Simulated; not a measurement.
What a tighter setting buys: basis.ecutwfc, the (100) slab of Os (parent structure as set up here; 4 atoms in the cell)

```yaml
crystal:
  lattice:
    - [2.50679, 0.00000, 0.00000]
    - [0.00000, 2.50679, 0.00000]
    - [0.00000, 0.00000, 17.52030]
  atoms:
    - { symbol: Os, position: [0.96507, 0.02790, 0.28369] }
    - { symbol: Os, position: [0.03599, 0.00311, 0.43530] }
    - { symbol: Os, position: [0.01108, 0.99283, 0.57228] }
    - { symbol: Os, position: [0.98786, 0.97616, 0.70872] }
```

Computed with PBE (plane waves, PAW).

Base settings: basis.ecutwfc = 420 eV; kpoints.mp_grid.grid = 9 9 1; hamiltonian.xc = pbe; hamiltonian.pseudopotentials = {kind: paw} (the program's default PAW files); scf.occupations.method = gaussian; scf.occupations.width = 0.1 eV; efield.axis = 3; efield.dipole_correction = true.

Misses are taken against the tightest run, 840 eV, which need not be fully converged itself. The energy is the free energy per atom.

The count of work is k-points × plane waves × bands × iterations; it is no time, and leaves out set-up, grids and terms that scale otherwise. 

The starting cell was generated: these elements placed on a structure prototype, without a prior relaxation; it need not be a known phase or ordering of this composition. The slab is cut from that crystal, and its faces are unrelaxed. Its atoms were displaced at random. Spin polarisation is off. In the base run, forces exceed 1 eV/Å.

| basis.ecutwfc | energy less reference (meV/atom) | largest difference in the force on any atom (eV/Å) | count of work / reference |
|---|---|---|---|
| 170 eV | 17683.51 | 2.674 | 0.13 |
| 210 eV | 5026.22 | 0.953 | 0.14 |
| 250 eV | 1260.63 | 0.341 | 0.19 |
| 295 eV | 176.80 | 0.057 | 0.21 |
| 335 eV | 22.52 | 0.005 | 0.25 |
| 380 eV | 4.10 | 0.001 | 0.30 |
| 420 eV | 2.89 | 0.001 | 0.35 |
| 485 eV | 0.91 | 0.000 | 0.44 |
| 545 eV | 0.23 | 0.000 | 0.52 |
| 630 eV | 0.12 | 0.000 | 0.65 |
| 735 eV | 0.04 | 0.000 | 0.82 |
| 840 eV | 0.00 | 0.000 | 1.0 |

Coarsest setting among those run that, with all tighter ones, holds the energy within 5 meV/atom of the reference: 380 eV, off by 4.1 meV/atom; it needs 0.30 of the reference's count of work.

Coarsest setting among those run that, with all tighter ones, holds the energy within 1 meV/atom of the reference: 485 eV, off by 0.91 meV/atom; it needs 0.44 of the reference's count of work.

The step from 335 eV to 735 eV: it takes the miss in the energy from 23 to 0.04 meV/atom, for 3.2 times the count of work.

Keys are those of the program.
